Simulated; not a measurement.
Consider MoSi2N4/MoSi2N4 (MoSi2N4 type multilayer).

The cell holds 14 atoms: 2 Mo, 8 N and 4 Si. Its edges and angles: a = 2.879 Å, b = 2.879 Å, c = 56.400 Å, α = 90.0°, β = 90.0°, γ = 120.0°. Regions: layer 1 (MoSi2N4), 7 atoms (1 Mo, 4 N and 2 Si); layer 2 (MoSi2N4), 7 atoms (1 Mo, 4 N and 2 Si). Vacuum lies along c.

```xyz
14
Lattice="2.8792 0.0000 0.0000 -1.4396 2.4934 0.0000 0.0000 0.0000 56.4000" Properties=species:S:1:pos:R:3
Mo    0.0000    0.0000   23.3914
N     0.0000    1.6623   24.6239
N     0.0000    1.6623   22.1578
Si    0.0000    1.6623   26.3574
Si    0.0000    1.6623   20.4226
N     1.4396    0.8311   26.8581
N     1.4396    0.8311   19.9114
Mo    0.0000    0.0000   33.0086
N     1.4396    0.8311   34.2422
N     1.4396    0.8311   31.7761
Si    1.4396    0.8311   35.9774
Si    1.4396    0.8311   30.0426
N     0.0000    1.6623   36.4886
N     0.0000    1.6623   29.5419
```

The structure was relaxed with PBEsol-D3(BJ). In the band run's own cell and settings the largest force is 0.09 eV/Å. The runs that relaxed it are not among those shown. PAW set soft_2, made with PBE.

Gaps computed with an electronic-structure code without a self-energy: PBEsol 1.68 eV.

Question: Estimate the G0W0@PBEsol gap with 6×6×1 mesh, 277 empty bands, screening to 45 eV, default PAW files.

About 2.47 eV: on its mesh the run moves the gap from 1.68 eV by +0.79 eV. Bands and cutoff are finite, so the gap is not at the basis limit. The miss can reach some tenths of an eV and take either sign; the mesh is an error of its own. The mesh in the plane is coarse for a sheet; gap and any exciton binding can still move on denser ones. The many-body steps are scalar-relativistic: spin-orbit coupling is not in them.

Wall times in the study that this comes from, which may hold more runs than are used here (PBEsol, Si2MoN4, 14 atoms, cutoff 420 eV), all on 4 threads of Arm Neoverse V1, shared host:

| run | k-mesh | empty bands | screening cutoff | frequencies | wall time |
| --- | --- | --- | --- | --- | --- |
| SCF and bands | 9×9×1 | – | – | – | 15 s |
| G0W0 | 6×6×1 | 277 | 45 eV | contour deformation | 2.7 min |

[Paths, hosts, dates, memory and timing lines, banners, echoed tables and standing remarks are left out of the program output.]

[Logs are printed without paths, hosts, clocks, repeated set-up lines and the standing remarks that a program may print on its own settings, such as how far it seeks lower states.]

[Runs of the session that timed out or met a known fault of the program may be left out.]

[Cells called generated may have been cut or substituted from an entry of the Crystallography Open Database or the Materials Project.]

[Hosts, paths, dates, database ids (printed as entryN), source tags and the programs' standing remarks are cut or masked in the printed files.]
